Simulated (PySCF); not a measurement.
Gas-phase reaction: 2 TaCl4NH2 + O2 = 2 TaOCl3 + N2H2 + 2 HCl

Method: PySCF energies plus ideal-gas RRHO corrections (1 bar). † marks an energy on the PBE0/def2-TZVP geometry and frequencies. MP2 freezes the core. Open shells (unrestricted): O2 (multiplicity 3); the rest are closed-shell singlets. Ta: scalar-relativistic def2 core potential, no spin-orbit coupling. TaCl4NH2: computed as isolated molecules; such fragments, hydroxides, amides, oligomers or adducts are transient or little studied in the gas. MP2 isn't extrapolated to the basis-set limit; its ΔH°(298 K) is -178.3 kJ in def2-SVP and -167.4 kJ in def2-TZVPP. The harmonic model lacks anharmonicity and excited electronic states, which grow with temperature; levels with a mode under 35 cm⁻¹ are left out. Soft modes under 120 cm⁻¹ make the harmonic entropy rough for TaCl4NH2, TaOCl3.

ΔH° and ΔS° at 298 K: HF/def2-TZVP† -50 kJ, 287 J/K; M06-2X/def2-TZVP† -71 kJ, 287 J/K; MP2/def2-SVP† -178 kJ, 287 J/K.

With the heat capacities included, give log10 K (1 bar) at 600, 1000, 1600, 1800, 2500 K from HF/def2-TZVP†, M06-2X/def2-TZVP†, MP2/def2-SVP†.


```json
[
 {"T (K)": "600", "HF/def2-TZVP†": "19.2", "M06-2X/def2-TZVP†": "21.0", "MP2/def2-SVP†": "30.3"},
 {"T (K)": "1000", "HF/def2-TZVP†": "17.0", "M06-2X/def2-TZVP†": "18.1", "MP2/def2-SVP†": "23.7"},
 {"T (K)": "1600", "HF/def2-TZVP†": "15.5", "M06-2X/def2-TZVP†": "16.2", "MP2/def2-SVP†": "19.7"},
 {"T (K)": "1800", "HF/def2-TZVP†": "15.2", "M06-2X/def2-TZVP†": "15.8", "MP2/def2-SVP†": "18.9"},
 {"T (K)": "2500", "HF/def2-TZVP†": "14.4", "M06-2X/def2-TZVP†": "14.8", "MP2/def2-SVP†": "17.1"}
]
```
